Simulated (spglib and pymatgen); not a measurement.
A powder of Dy(CuS)₃ is trigonal.

Simulated powder pattern, Co Kα, λ = 1.79026 Å (kinematic, ideal powder, no thermal factors, no anomalous dispersion; the 18 strongest lines at most, above 1 %, up to 2θ = 90°):

```
2θ (°)  I/Imax (%)
------  ----------
18.70           29
20.94           20
28.26          8.9
32.76          6.3
35.40          100
37.92          4.9
42.63          4.7
45.93           69
48.92          4.7
49.92          4.8
50.11           12
55.60           53
60.24           17
67.67           16
74.90           16
77.45          9.2
78.10           20
86.49          6.3
```

**Question.** Index the lines and give the lattice centring and cell parameters.

**Answer.** Centring R, a = b = 6.6481 Å, c = 19.0241 Å, α = β = 90.00°, γ = 120.00°. Lines: 18.70° (1 0 -1 1), 20.94° (0 1 -1 2), 28.26° (1 0 -1 4), 32.76° (0 1 -1 5), 35.40° (2 -1 -1 3)+(1 1 -2 3), 37.92° (2 0 -2 2), 42.63° (0 2 -2 4), 45.93° (1 1 -2 6)+(2 -1 -1 6), 48.92° (3 -1 -2 1)+(2 1 -3 1), 49.92° (3 -2 -1 2)+(1 2 -3 2), 50.11° (0009), 55.60° (3 0 -3 0), 60.24° (2 -1 -1 9)+(1 1 -2 9), 67.67° (2 2 -4 3)+(4 -2 -2 3), 74.90° (4 -2 -2 6)+(2 2 -4 6), 77.45° (2 -1 -1 12)+(1 1 -2 12), 78.10° (0 3 -3 9)+(3 0 -3 9), 86.49° (2 2 -4 9)+(4 -2 -2 9). The structure behind the pattern has space group R-3, hexagonal axes (No. 148); the lines alone need not fix it.

The structure is the DFT-relaxed one (GGA, GGA+U or r2SCAN) of Materials Project entry mp-1225724. Worked out with spglib and pymatgen to 0.01 Å.
